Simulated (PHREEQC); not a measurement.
# Spent oxide etchant (model solution)

A solution holds 0.0014 mol (CH3)4NF, 0.032 mol (NH4)2SiF6 and 0.0022 mol H3PO4 per kg of water, at 25 °C. Closed to the air; pH follows from the charge balance.

All values are PHREEQC results (ion-association model, phreeqc.dat), not measurements.

```yaml
pH: 2.93
ionic_strength: 0.0983 mol/kgw
density: 1.000 g/cm³
total_alkalinity: -130 meq/kg
```

| species | molality | activity | log γ |
|---|---|---|---|
| NH4+ | 0.0640 | 0.0478 | -0.127 |
| SiF6-2 | 0.0315 | 0.0119 | -0.422 |
| HF | 0.00245 | 0.00251 | 0.010 |
| H2PO4- | 0.00194 | 0.00153 | -0.103 |
| F- | 0.00185 | 0.00141 | -0.118 |
| H+ | 0.00143 | 0.00118 | -0.083 |

This is a speciation only: nothing precipitates in the calculation. Examples of supersaturated solids here: Quartz (slow to form), Chalcedony (slow to form). Others may be too. Complexes and solids missing from the database can't appear. (CH3)4N+ isn't in the database: it is added as a free cation with an ion size of 4 Å. SiF6-2 is the database's only silicon fluoride.
